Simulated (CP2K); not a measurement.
Worked example: self-consistent single point of Na₂PdF₄ (P2_1/c, 14 atoms in the cell) in CP2K.

Computed with Wu-Cohen GGA, GPW, DZVP-MOLOPT-SR-GTH basis, GTH-PBE potentials (GTH_POTENTIALS) (CP2K 2026.2).

```xyz
14
Lattice="3.4144 0.0000 0.0000 0.0000 5.6393 0.0000 -0.6811 0.0000 10.0112" Properties=species:S:1:pos:R:3 pbc="T T T"
Na     0.7235     5.3862     3.4904
Na     2.0097     0.2531     6.5208
Na     2.3503     2.5665     1.5152
Na     0.3830     3.0728     8.4960
Pd    -0.3406     2.8197     5.0056
Pd     0.0000     0.0000     0.0000
F      0.2875     1.8093     6.6289
F      2.4458     3.8300     3.3823
F      2.1053     4.6289     8.3879
F      0.6280     1.0104     1.6233
F      2.3929     1.0837     4.2647
F      0.3404     4.5556     5.7465
F      0.6810     3.9034     0.7409
F      2.0523     1.7359     9.2703
```

Reference input (self-consistent single point, DFT PBEsol, GPW, DZVP-MOLOPT-SR-GTH basis, GTH-PBE potentials (GTH_POTENTIALS)): CUTOFF = 950 Ry; REL_CUTOFF = 50 Ry; KPOINTS/SCHEME = MACDONALD 5 3 2 0.1 0.1666666667 0; XC_FUNCTIONAL = PBE:PBESOL; Na/BASIS_SET = DZVP-MOLOPT-SR-GTH; Na/POTENTIAL = GTH-PBE-q9; Pd/BASIS_SET = DZVP-MOLOPT-SR-GTH; Pd/POTENTIAL = GTH-PBE-q18; F/BASIS_SET = DZVP-MOLOPT-SR-GTH; F/POTENTIAL = GTH-PBE-q7; METHOD = GPW; EPS_DEFAULT = 1e-10. This run's input differs from it in these lines:

```diff
@@ -39,5 +39,6 @@
       &XC_FUNCTIONAL
-        &PBE
-          PARAMETRIZATION PBESOL
-        &END PBE
+        &GGA_X_WC
+        &END GGA_X_WC
+        &GGA_C_PBE
+        &END GGA_C_PBE
       &END XC_FUNCTIONAL
```

Output, abridged:

```
 SCF WAVEFUNCTION OPTIMIZATION

  Step     Update method      Time    Convergence         Total energy    Change
     1 NoMix/Diag. 0.20E+00      -     0.95060709      -639.5247928015 -6.40E+02
     2 Broy./Diag. 0.20E+00      -     0.27462927      -634.7651360595  4.76E+00
     3 Broy./Diag. 0.20E+00      -     0.15296491      -636.8675896973 -2.10E+00
     4 Broy./Diag. 0.20E+00      -     0.01713423      -638.9720460258 -2.10E+00
     5 Broy./Diag. 0.20E+00      -     0.02523554      -639.3676061213 -3.96E-01
     6 Broy./Diag. 0.20E+00      -     0.00249132      -639.5994097776 -2.32E-01
   [... 10 lines left out ...]
    17 Broy./Diag. 0.20E+00      -     0.00000045      -639.4351396568  3.59E-05
    18 Broy./Diag. 0.20E+00      -     0.00000026      -639.4351469673 -7.31E-06
    19 Broy./Diag. 0.20E+00      -     0.00000011      -639.4351493728 -2.41E-06
    20 Broy./Diag. 0.20E+00      -     0.00000004      -639.4351488315  5.41E-07
  *** SCF run converged in    20 steps ***

  Overlap energy of the core charge distribution:               0.00000000000006
  Self energy of the core charge distribution:              -1468.11746519011058
  Core Hamiltonian energy:                                    387.84604245407996
  Hartree energy:                                             531.63632394266472
  Exchange-correlation energy:                                -90.80005003813778

  Total energy:                                              -639.43514883150374

                     Mulliken Population Analysis

 #  Atom  Element  Kind  Atomic population                           Net charge
       1     Na       1          8.131191                              0.868809
       2     Na       1          8.131191                              0.868809
   [... lines left out ...]

 STRESS| Analytical stress tensor [bar]
 STRESS|                        x                   y                   z
 STRESS|      x        3.34957818989E+03  -4.25956647379E-04  -1.06093184256E+04
 STRESS|      y       -4.25956647379E-04  -1.74566634716E+04   1.00526194796E-03
 STRESS|      z       -1.06093184256E+04   1.00526194796E-03  -1.25538642062E+04
 STRESS| 1/3 Trace                                            -8.88698316264E+03
```

The run converged in 20 iterations. Against the reference run the pressure goes from -1.32 to -0.89 GPa, the largest force goes from 0.443 to 0.527 eV/Å and the gap on the mesh goes from 0.981 to 1.003 eV.

The starting cell comes from a database of computed structures (which also holds hypothetical and non-ambient phases and stackings), without a prior relaxation at this level. Its lattice was rescaled by a random factor within 2.5 % of one. Values carry the incompleteness of an atom-centred basis. The potentials were made for another functional than the one used.

Cost on one core of a shared machine: roughly 90 s.
